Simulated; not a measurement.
These are B3LYP-D3(BJ)/def2-TZVP values and carry that method's errors. No frequencies were computed at this level.

Input for the program:
```yaml
crystal:
  periodic: [false, false, false]
  atoms:
    - { symbol: B, position_ang: [-1.753612, 0.091434, -0.264017] }
    - { symbol: C, position_ang: [-0.525483, -0.599228, 0.340112] }
    - { symbol: C, position_ang: [0.691559, -0.143357, 0.176052] }
    - { symbol: C, position_ang: [1.873077, 0.341371, -0.011035] }
    - { symbol: H, position_ang: [-1.620117, 1.069806, -0.891308] }
    - { symbol: H, position_ang: [-2.81857, -0.362787, -0.094311] }
    - { symbol: H, position_ang: [-0.635424, -1.503832, 0.929903] }
    - { symbol: H, position_ang: [2.480814, 0.04816, -0.851547] }
    - { symbol: H, position_ang: [2.307756, 1.058432, 0.666153] }
basis:
  gaussian: { orbitals: def2-tzvp }
hamiltonian:
  xc: b3lyp
  dispersion: d3bj
relax:
  max_steps: 150
```

Output:

```
Functional definition: B3LYP
929 factors; their error is unknown
mean field evaluation 1: about -3861.0386 eV, gradient 5.5e1 eV
mean field evaluation 2: about -3860.1314 eV, gradient 5.6e1 eV
mean field evaluation 4: about -3868.3431 eV, gradient 5.4e0 eV
mean field evaluation 8: about -3868.4103 eV, gradient 7.9e-2 eV
mean field evaluation 16: about -3868.4009 eV, gradient 3.8e-5 eV
mean field -3868.40093888 eV, -142.1611124077 hartree, gradient 3.8e-5 eV, S^2 0.000000; 0 other end points of the search recorded, 0 dependent functions left out
reference -3868.40119480 eV, -142.1611218124 hartree; 14, 14 occupied and 140, 140 virtual orbitals, 929 factors
relax step   1: F+E_penalty+E_count = -3868.65313048 eV  Δ(F+E_penalty+E_count) = +0.000e0 eV  max|allowed force component| = 5.177e-1 eV/Å  Δτ_max = 0.0000 Å  (28 SCF iters, accepted)
these checks for a lower state are left out or cut short: starts, cluster_reference, orbital_swaps, neighbouring_geometries, increment
929 factors; their error is unknown
mean field -3868.41520328 eV, -142.1616366146 hartree, gradient 1.0e-5 eV, S^2 0.000000; 0 other end points of the search recorded, 0 dependent functions left out
reference -3868.41546018 eV, -142.1616460554 hartree; 14, 14 occupied and 140, 140 virtual orbitals, 929 factors
relax step   2: F+E_penalty+E_count = -3868.66718611 eV  Δ(F+E_penalty+E_count) = -1.406e-2 eV  max|allowed force component| = 1.962e-1 eV/Å  Δτ_max = 0.0173 Å  (32 SCF iters, accepted)
these checks for a lower state are left out or cut short: starts, cluster_reference, orbital_swaps, neighbouring_geometries, increment
929 factors; their error is unknown
mean field -3868.40011230 eV, -142.1610820313 hartree, gradient 1.0e-5 eV, S^2 0.000000; 0 other end points of the search recorded, 0 dependent functions left out
reference -3868.40036780 eV, -142.1610914205 hartree; 14, 14 occupied and 140, 140 virtual orbitals, 929 factors
relax step   3: F+E_penalty+E_count = -3868.65194150 eV  Δ(F+E_penalty+E_count) = +1.524e-2 eV  max|allowed force component| = 3.579e-1 eV/Å  Δτ_max = 0.0649 Å  (30 SCF iters, rejected (line search))
these checks for a lower state are left out or cut short: starts, cluster_reference, orbital_swaps, neighbouring_geometries, increment
929 factors; their error is unknown
mean field evaluation 32: about -3868.4212 eV, gradient 1.7e0 eV
mean field -3868.41887864 eV, -142.1617716816 hartree, gradient 1.0e-5 eV, S^2 0.000000; 0 other end points of the search recorded, 0 dependent functions left out
reference -3868.41913503 eV, -142.1617811035 hartree; 14, 14 occupied and 140, 140 virtual orbitals, 929 factors
relax step   4: F+E_penalty+E_count = -3868.67111140 eV  Δ(F+E_penalty+E_count) = -3.925e-3 eV  max|allowed force component| = 9.304e-2 eV/Å  Δτ_max = 0.0324 Å  (32 SCF iters, accepted)
these checks for a lower state are left out or cut short: starts, cluster_reference, orbital_swaps, neighbouring_geometries, increment
929 factors; their error is unknown
mean field -3868.41902352 eV, -142.1617770058 hartree, gradient 1.0e-5 eV, S^2 0.000000; 0 other end points of the search recorded, 0 dependent functions left out
reference -3868.41927963 eV, -142.1617864178 hartree; 14, 14 occupied and 140, 140 virtual orbitals, 929 factors
relax step   5: F+E_penalty+E_count = -3868.67163756 eV  Δ(F+E_penalty+E_count) = -5.262e-4 eV  max|allowed force component| = 3.447e-2 eV/Å  Δτ_max = 0.0109 Å  (32 SCF iters, accepted)
these checks for a lower state are left out or cut short: starts, cluster_reference, orbital_swaps, neighbouring_geometries, increment
929 factors; their error is unknown
mean field -3868.41925234 eV, -142.1617854148 hartree, gradient 1.0e-5 eV, S^2 0.000000; 0 other end points of the search recorded, 0 dependent functions left out
reference -3868.41950853 eV, -142.1617948295 hartree; 14, 14 occupied and 140, 140 virtual orbitals, 929 factors
relax step   6: F+E_penalty+E_count = -3868.67175427 eV  Δ(F+E_penalty+E_count) = -1.167e-4 eV  max|allowed force component| = 2.066e-2 eV/Å  Δτ_max = 0.0066 Å  (33 SCF iters, accepted)
these checks for a lower state are left out or cut short: starts, cluster_reference, orbital_swaps, neighbouring_geometries, increment
929 factors; their error is unknown
mean field -3868.41926970 eV, -142.1617860527 hartree, gradient 1.0e-5 eV, S^2 0.000000; 0 other end points of the search recorded, 0 dependent functions left out
reference -3868.41952586 eV, -142.1617954664 hartree; 14, 14 occupied and 140, 140 virtual orbitals, 929 factors
relax step   7: F+E_penalty+E_count = -3868.67177933 eV  Δ(F+E_penalty+E_count) = -2.506e-5 eV  max|allowed force component| = 2.735e-3 eV/Å  Δτ_max = 0.0018 Å  (33 SCF iters, accepted)
929 factors; their error is unknown
mean field evaluation 64: about -3868.4193 eV, gradient 5.6e-3 eV
mean field -3868.41926970 eV, -142.1617860527 hartree, gradient 1.0e-5 eV, S^2 0.000000; 1 other end points of the search recorded, 0 dependent functions left out
reference -3868.41952586 eV, -142.1617954664 hartree; 14, 14 occupied and 140, 140 virtual orbitals, 929 factors
Total energy: -3868.67203549 eV, -142.1710750240 hartree
Atom 0 at    -1.737342     0.088409    -0.259742 Å, force     0.001341    -0.000258     0.000583 eV/Å
Atom 1 at    -0.528171    -0.622883     0.352965 Å, force     0.001010     0.002735    -0.001342 eV/Å
Atom 2 at     0.685279    -0.146540     0.176706 Å, force    -0.002197    -0.002504     0.001324 eV/Å
Atom 3 at     1.866903     0.349502    -0.016429 Å, force     0.002004     0.001944    -0.001162 eV/Å
Atom 4 at    -1.574332     1.079480    -0.899066 Å, force     0.000120    -0.000189    -0.000288 eV/Å
Atom 5 at    -2.836163    -0.344845    -0.099335 Å, force    -0.000721    -0.000173     0.000077 eV/Å
Atom 6 at    -0.630320    -1.530354     0.944469 Å, force    -0.000956    -0.001366     0.000563 eV/Å
Atom 7 at     2.466073     0.052125    -0.868971 Å, force    -0.000412    -0.000009     0.000011 eV/Å
Atom 8 at     2.288073     1.075104     0.669406 Å, force    -0.000188    -0.000181     0.000235 eV/Å
Dipole moment:     0.293649    -0.042306     0.062084 e Å
```

Cost: about 12 core-seconds (a rough figure).
